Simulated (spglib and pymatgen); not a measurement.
TlCu₄S₃: a form to analyse

Consider the following.

```yaml
crystal:
  lattice:
    - [3.85232, 0.00000, 0.00000]
    - [0.00000, 3.85232, 0.00000]
    - [0.00000, 0.00000, 9.39927]
  atoms:
    - { symbol: Tl, position: [0.00000, 0.00000, 0.50000] }
    - { symbol: Cu, position: [0.50000, 0.00000, 0.15912] }
    - { symbol: Cu, position: [0.50000, 0.00000, 0.84088] }
    - { symbol: Cu, position: [0.00000, 0.50000, 0.15912] }
    - { symbol: Cu, position: [0.00000, 0.50000, 0.84088] }
    - { symbol: S, position: [0.50000, 0.50000, 0.70947] }
    - { symbol: S, position: [0.50000, 0.50000, 0.29053] }
    - { symbol: S, position: [0.00000, 0.00000, 0.00000] }
```

What is the symmetry of this crystal? Give space group, standard cell and sites.

Tetragonal, point group 4/mmm, Pearson symbol tP8; the primitive cell holds 8 atoms. Sites, in one of the equivalent choices of origin:

Space group P4/mmm (No. 123); a = 3.852 Å, b = 3.852 Å, c = 9.399 Å, α = 90.00°, β = 90.00°, γ = 90.00°

| atom | site | symmetry | x | y | z |
|---|---|---|---|---|---|
| Tl | 1b | 4/mmm | 0.0000 | 0.0000 | 0.5000 |
| Cu | 4i | 2mm. | 0.0000 | 0.5000 | 0.1591 |
| S | 2h | 4mm | 0.5000 | 0.5000 | 0.2905 |
| S | 1a | 4/mmm | 0.0000 | 0.0000 | 0.0000 |

The structure is the DFT-relaxed one (GGA, GGA+U or r2SCAN) of Materials Project entry mp-8159. Worked out with spglib and pymatgen to 0.01 Å.
